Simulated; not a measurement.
## SiNi: one structure

Here is the system:

```xyz
4
Lattice="3.5152 0.0000 0.0000 -1.7576 3.0443 0.0000 0.0000 0.0000 4.8093" Properties=species:S:1:pos:R:3 pbc="T T T"
Ni     0.0000     0.0000     0.0000
Ni     0.0000     0.0000     2.4046
Si     0.0000     2.0295     1.2023
Si     1.7576     1.0148     3.6069
```

Determine the space group and list the independent atoms.

Hexagonal, point group 6/mmm, Pearson symbol hP4, NiAs type structure; the primitive cell holds 4 atoms. Sites, in one of the equivalent choices of origin:

Space group P6₃/mmc (No. 194); a = b = 3.5152 Å, c = 4.8093 Å, α = β = 90.00°, γ = 120.00°

| atom | site | symmetry | x | y | z |
|---|---|---|---|---|---|
| Ni | 2a | -3m. | 0.0000 | 0.0000 | 0.0000 |
| Si | 2c | -6m2 | 0.3333 | 0.6667 | 0.2500 |

Cell and atoms are relaxed ones (PBE, not spin-polarised, no dispersion term). These elements were put into this structure type; it need not be a real phase. Worked out with spglib and pymatgen to 0.01 Å.
